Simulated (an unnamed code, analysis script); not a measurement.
## Free-standing triangular Ir monolayer, spacing 3.069 Å: magnetic anisotropy by several levels: cost of one run

unnamed code; unnamed-code DFT on spinors with self-consistent spin-orbit coupling, moments typed along an axis; PBE, PAW set soft_1; PAW set soft_1. The cell holds 1 atom.

input.yaml

```yaml
crystal:
  lattice:
    - [3.069, 0.0, 0.0]
    - [-1.5345, 2.657832, 0.0]
    - [0.0, 0.0, 14.0]
  atoms:
    - { symbol: Ir, position: [0.0, 0.0, 0.5], spin: 1.41, spin_axis: [0.0, 0.0, 1.0] }
kpoints:
  mp_grid: { grid: [14, 14, 1] }
hamiltonian:
  xc: pbe
  pseudopotentials: { kind: paw_fr, paw: { folder: soft_1 } }
scf:
  occupations: { method: fermi_dirac, width: 0.1 }
  max_iter: 120
  convergence: { dr2_threshold: 1.0e-08 }
  lower_state_search: "off"
basis:
  ecutwfc: 420.0
magnetization:
  noncollinear: true
  spin_orbit: true
output:
  hubbard: { sites: [{ species: Ir, l: d }] }
```

Command:

```sh
$ dft run input.yaml --threads 1 --pin off --max-ram 2048MiB --backend cpu --events-out ev --progress --plain --runs-dir out
```

For reference, a run of the same kind (1 atom, 57 k-points, 26 bands, 2,207 plane waves and two-component spinors; 18 SCF cycles) took 66 s and 0.59 GiB on the same hardware.

Q: Estimate wall time and peak memory on 1 thread of Arm Neoverse V1, shared host.

A cutoff of 420 eV is a sphere of radius 10.5 Å⁻¹, so a cell of 114 Å³ holds about V·G³/6π² = 2,232 plane waves. Symmetry cuts the 14×14×1 mesh from 196 to 24 points. The run has 24 k-points, 26 bands, 2,207 plane waves and two-component spinors. Taking the work of a cycle as k-points × spins × bands × plane waves, that is 0.42 times the reference, or 28 s at the reference's 18 cycles. The run needed 24 SCF cycles, which makes it about 37 s. One copy of the wavefunctions takes 0.041 GiB at 16 bytes a coefficient, against 0.097 GiB in the reference; grids, projectors and work arrays come on top. Measured: about 42 s, with a peak of 0.47 GiB. The estimate holds within 25 %.

[Logs and program files are shortened in this print: banners, set-up blocks, solver, clock and traceback lines can be left out without a mark of their own.]

[Logs are printed without paths, hosts, clocks, repeated set-up lines and the standing remarks that a program may print on its own settings, such as how far it seeks lower states.]

[Hosts, paths, dates, database ids (printed as entryN), source tags and the programs' standing remarks are cut or masked in the printed files.]
